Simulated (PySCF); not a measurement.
Calculation: B3LYP-D3(BJ)/def2-TZVP // PBE0-D4/def2-TZVP run with PySCF. Isolated molecules, 0 K electronic values unless said otherwise. One relaxed conformer stands for a flexible species; it need not be the lowest. B3LYP has the VWN-RPA correlation part, as in Gaussian. Delta-SCF ions had no search for a lower state. Excitations are Tamm–Dancoff values on a coarser integration grid. The basis has no diffuse functions, so Rydberg states are missing or too high.

Reference species (SMILES): `O[Si](O)(Br)Br` (H–O–Si–Br torsion -66°, Br–Si–O–H torsion -46°) (neutral, multiplicity 1).

```
Property                                  Result
--------------------------------------  --------
T1 excitation (TDA)                      6.20 eV
vertical ionisation energy (Delta-SCF)  10.42 eV
```

Changed species: `O[Si](O)(O)Br` (3 of 4 Br replaced by OH; the reference has 2 of 4 Br replaced by OH).

Task: Give the shifts of the T1 excitation (TDA) and vertical ionisation energy (Delta-SCF).

Result: the T1 excitation (TDA) rises by 0.74 eV, to 6.94 eV; the vertical ionisation energy (Delta-SCF) increases by 0.42 eV, to 10.84 eV.
